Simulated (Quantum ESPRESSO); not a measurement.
```
Na2O4S
1.0
    9.43825     0.00000     0.00000
    0.00000     6.93265     0.00000
    0.00000     0.00000     5.19594
Na S O
8 4 16
Direct
  0.50000   0.00000   0.00000
  0.00000   0.00000   0.50000
  0.00000   0.50000   0.50000
  0.50000   0.50000   0.00000
  0.14338   0.75000   0.01972
  0.85662   0.25000   0.98028
  0.35662   0.25000   0.51972
  0.64338   0.75000   0.48028
  0.82102   0.75000   0.98747
  0.17898   0.25000   0.01253
  0.67898   0.25000   0.48747
  0.32102   0.75000   0.51253
  0.66406   0.75000   0.96726
  0.33594   0.25000   0.03274
  0.83594   0.25000   0.46726
  0.16406   0.75000   0.53274
  0.86501   0.75000   0.26136
  0.13499   0.25000   0.73864
  0.63499   0.25000   0.76136
  0.36501   0.75000   0.23864
  0.87707   0.92319   0.85959
  0.12293   0.07681   0.14041
  0.62293   0.07681   0.35959
  0.37707   0.92319   0.64041
  0.37707   0.57681   0.64041
  0.62293   0.42319   0.35959
  0.12293   0.42319   0.14041
  0.87707   0.57681   0.85959
```
Geometry: a computed entry of the Materials Project; it was not checked against measured cells. It is Na2SO4 in Pnma; whether this form has been observed was not checked. Stability against distortions was not tested. Forces on the atoms reach 0.78 eV/Å at this level.

A lattice sum over point charges, one formal value an element (Na +1, S +6, O -2), with no Sternheimer factor, costs far less than a self-consistent run. Taken along the main axis of each site's self-consistent tensor, it gives:

```
site                                  V along that axis, point charges (a.u.)
------------------------------------  ---------------------------------------
O1 (atoms 13, 14, 15, 16)                                               0.476
O2 (atoms 17, 18, 19, 20)                                               0.480
O3 (atoms 21, 22, 23, 24, 25, 26, …)                                    0.503
```

Problem. How do the values of a PBE PAW density (pw.x of a modified build of Quantum ESPRESSO, JTH datasets) with the all-electron reconstruction of Petrilli and co-workers compare?

Solution. 
| site | Vzz, PAW (a.u.) | PAW over point charges |
|---|---|---|
| O1 | 1.355 | 2.8 |
| O2 | 1.356 | 2.8 |
| O3 | 1.313 | 2.6 |
  Cores are frozen. Against all-electron runs on small test molecules, this scheme's |Vzz| missed by −3 % on S, −2 to +6 % on O. Na had no test against all-electron runs. Where η passes 0.9 the sign of Vzz means little.
